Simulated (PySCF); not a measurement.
Gas-phase reaction: AlH₃.NH₃ + 3 AlCl₂ + 3 Cl ⇌ AlCl₃.NH₃ + 3 AlHCl₂

Computed with PySCF and rigid-rotor harmonic-oscillator thermochemistry at 1 bar. † marks an energy on the PBE0/def2-TZVP geometry and frequencies; other levels use their own. MP2 freezes the core. 6-31G* has spherical d functions here. Open shells (unrestricted): AlCl₂ (multiplicity 2), Cl (multiplicity 2, electronic degeneracy 6); the rest are closed-shell singlets. Spin-orbit splitting is ignored; it lowers the true energy and changes the entropy of Cl. Adducts (AlH₃.NH₃, AlCl₃.NH₃) have no counterpoise correction, and HF, PBE, BLYP, B3LYP and PBE0 lack dispersion. AlH₃.NH₃, AlHCl₂: computed as isolated molecules; such fragments, hydroxides, amides, oligomers or adducts are transient or little studied in the gas. MP2 isn't extrapolated to the basis-set limit; its ΔH°(298 K) is -1487.8 kJ in def2-SVP and -1549.8 kJ in def2-TZVPP. The harmonic model lacks anharmonicity and excited electronic states, which grow with temperature; levels with a mode under 35 cm⁻¹ are left out. Soft modes under 120 cm⁻¹ make the harmonic entropy rough for AlCl₃.NH₃.

| level | ΔE electronic, kJ | ΔH°(298 K), kJ | ΔS°(298 K), J/K | ΔG°(1400 K), kJ |
|---|---|---|---|---|
| BLYP/def2-TZVP† | -1416 | -1405 | -406 | -843 |
| HF/6-31G* | -1183 | -1172 | -411 | -602 |
| HF/def2-TZVP† | -1208 | -1198 | -406 | -635 |
| MP2/def2-SVP† | -1499 | -1488 | -406 | -925 |
| PBE/def2-SVP | -1498 | -1488 | -408 | -924 |
| PBE0/def2-TZVP | -1485 | -1474 | -406 | -912 |
| LDA/def2-TZVP† | -1650 | -1640 | -406 | -1077 |
| ωB97M-V/def2-TZVP† | -1563 | -1552 | -406 | -990 |
ΔH° is lowest at LDA/def2-TZVP† and highest at HF/6-31G*. No reference value is set beside these.
